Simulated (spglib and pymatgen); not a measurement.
**NbCo$_{2}$: a form to analyse**

A powder of NbCo₂ is hexagonal.

Simulated powder pattern, Ag Kα, λ = 0.560885 Å (kinematic, ideal powder, no thermal factors, no anomalous dispersion; the 18 strongest lines at most, above 1 %, up to 2θ = 30°):

```csv
2θ (°),I/Imax (%)
12.80,13
13.42,42
14.48,59
15.64,19
15.71,100
16.03,53
16.25,17
16.32,14
16.68,13
22.99,5.2
23.35,8.5
23.99,26
24.59,4.2
24.76,25
25.11,9.0
25.76,23
27.02,26
27.45,11
```

Task: Index the lines and give the lattice centring and cell parameters.

Result: Centring P, a = 4.8017 Å, b = 4.8017 Å, c = 15.8028 Å, α = 90.00°, β = 90.00°, γ = 120.00°. Lines: 12.80° (1 0 -1 5), 13.42° (1 1 -2 0), 14.48° (1 0 -1 6), 15.64° (2 0 -2 1), 15.71° (1 1 -2 4), 16.03° (2 0 -2 2), 16.25° (1 0 -1 7), 16.32° (0008), 16.68° (2 0 -2 3), 22.99° (2 1 -3 5), 23.35° (3 0 -3 0), 23.99° (2 1 -3 6), 24.59° (0 0 0 12), 24.76° (3 0 -3 4), 25.11° (2 1 -3 7), 25.76° (2 0 -2 10), 27.02° (2 2 -4 0), 27.45° (2 0 -2 11). The structure behind the pattern has space group P6₃/mmc (No. 194); the lines alone need not fix it.

The structure is the DFT-relaxed one (GGA, GGA+U or r2SCAN) of Materials Project entry mp-1191009. (spglib and pymatgen; tolerance 0.01 Å.)
